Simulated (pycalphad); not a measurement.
CALPHAD calculation (pycalphad, COST 507 light-alloy database (1999)), 1 atm. No gas phase is included, though pure Mg would boil below 1650 K. The database dates from 1999; later assessments differ in places, in temperatures and in the compounds included. The system is extrapolated from its subsystems; higher-order compounds may be missing. Diffusion is slow at the low end, where real alloys seldom reach equilibrium.

Molar enthalpy of Al-0.2019Mg-5.021Fe (wt.%) in equilibrium (SER reference):

```
T (K)  H (kJ/mol)            phases
-----  ----------  ----------------
1650        49.56            liquid
1550        46.36            liquid
1450        43.17            liquid
1350        39.98            liquid
1250        36.79            liquid
1150        33.61            liquid
1100        32.02            liquid
1050        30.38  liquid + AL13FE4
950         26.02  liquid + AL13FE4
900         14.03     fcc + AL13FE4
850         12.41     fcc + AL13FE4
750          9.31     fcc + AL13FE4
650          6.37     fcc + AL13FE4
550          3.56     fcc + AL13FE4
450          0.86     fcc + AL13FE4
350         -1.72     fcc + AL13FE4
```

Cooling from 1100 K to 900 K, across the freezing range, releases 18.0 kJ/mol, or 649 J/g. The slope is 32 J/(mol K) in the liquid and 33 J/(mol K) just below the solidus, where it includes any heat of precipitation. Liquidus 1053 K, solidus 924 K. Changes were sought between steps of 50 K, so a narrower field can be missed.

Database names, with the compositions (at.%) that they take in these runs: AL13FE4: Al 76 Fe 24.
